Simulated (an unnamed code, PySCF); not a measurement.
A series of adiabatic electron affinity values:

A. O=[C]C=O → O=[C-]C=O
B. [GeH3] (GeH3) → [GeH3] (GeH3) as singlet, charge -1
C. [H][S@OH20]([H])([H])([H])[H] (H5S) → [H][S@OH20-]([H])([H])([H])[H]
D. C[S] → C[S-]
E. [CH2]Cl → [CH2-]Cl

Quantity: adiabatic electron affinity (0 K, with B3LYP-D3(BJ) harmonic zero-point energies from PySCF), kcal/mol. Geometries: B3LYP-D3(BJ)/def2-TZVP minima from the unnamed code, one conformer each, not searched for the lowest. Unstable Hartree-Fock reference: O=[C-]C=O. Correlated levels leave the core frozen unless marked. UHF or UKS for open shells. No spin-orbit coupling. Frozen are the shells of the preceding noble gas and the d and f shells that filled before the atom's block. No relativistic terms. CBS marks a two-point X^-3 extrapolation of the correlation energy; Hartree-Fock from the larger set. The bracket is a focal-point correction in the basis named. Anions need diffuse functions, which plain sets lack and def2-D sets hold few of. Positive means that the reaction releases energy.

**Question.** Rank them by adiabatic electron affinity at RI-MP2/CBS(aug-cc-pV(T+d)Z,aug-cc-pV(Q+d)Z)+[CCSD(T)-MP2]/aug-cc-pV(T+d)Z (unnamed code), lowest first.

**Answer.** E (16.4 kcal/mol), C (27.5 kcal/mol), A (31.5 kcal/mol), B (36.8 kcal/mol), D (43.8 kcal/mol)
